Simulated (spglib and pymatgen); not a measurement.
Space group P-3m1 (No. 164); a = b = 4.671 Å, c = 7.410 Å, α = β = 90.00°, γ = 120.00°

```tsv
atom	site	symmetry	x	y	z
Li	2d	3m.	0.3333	0.6667	0.3523
Li	1b	-3m.	0.0000	0.0000	0.5000
Sm	1a	-3m.	0.0000	0.0000	0.0000
Bi	2d	3m.	0.6667	0.3333	0.2513
```

Question: Do the factor-group analysis of the Γ-point phonons.

Answer: Point group -3m, 6 atoms in the primitive cell, 18 modes. Γ = 2A1g + 2Eg + 4A2u + 4Eu. Acoustic: A2u + Eu. IR active: 3A2u + 3Eu. Raman active: 2A1g + 2Eg. Silent: none. (Labels as in phonopy's character tables, standard setting.)

Structure: Materials Project mp-1018780, relaxed with DFT. Worked out with spglib and pymatgen to 0.01 Å.
